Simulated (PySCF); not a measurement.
Gas-phase reaction: 2 BCl₂OH + 2 BO = 2 BCl₂ + B₂O₃ + H₂O

Energies from PySCF (xtb for GFN2), thermal terms from the rigid-rotor harmonic-oscillator model, ideal gas at 1 bar. † marks an energy on the PBE0/def2-TZVP geometry and frequencies; other levels use their own. MP2 and CCSD(T) freeze the core. Open shells (unrestricted): BO (multiplicity 2), BCl₂ (multiplicity 2); the rest are closed-shell singlets. GFN2 has no spin-polarisation term. BCl₂OH: computed as isolated molecules; such fragments, hydroxides, amides, oligomers or adducts are transient or little studied in the gas. MP2 isn't extrapolated to the basis-set limit. CCSD(T) isn't extrapolated to the basis-set limit. Warning, point group unlike the PBE0 one: B₂O₃ (GFN2-xTB, PBE/def2-SVP).

```tsv
level	ΔH°(298 K), kJ
BLYP/def2-TZVP†	?
CCSD(T)/def2-TZVPP†	73
GFN2-xTB	?
M06-2X/def2-TZVP†	?
MP2/def2-TZVPP†	73
PBE/def2-SVP	67
PBE/def2-TZVP†	40
PBE0/def2-TZVP	46
LDA/def2-TZVP†	?
ωB97M-V/def2-TZVP†	63
ωB97X-V/def2-TZVP†	56
```

**Question.** Fill in the missing entries.

**Answer.** 
- BLYP/def2-TZVP†, ΔH°(298 K), kJ: 29
- GFN2-xTB, ΔH°(298 K), kJ: -50
- M06-2X/def2-TZVP†, ΔH°(298 K), kJ: 63
- LDA/def2-TZVP†, ΔH°(298 K), kJ: 49
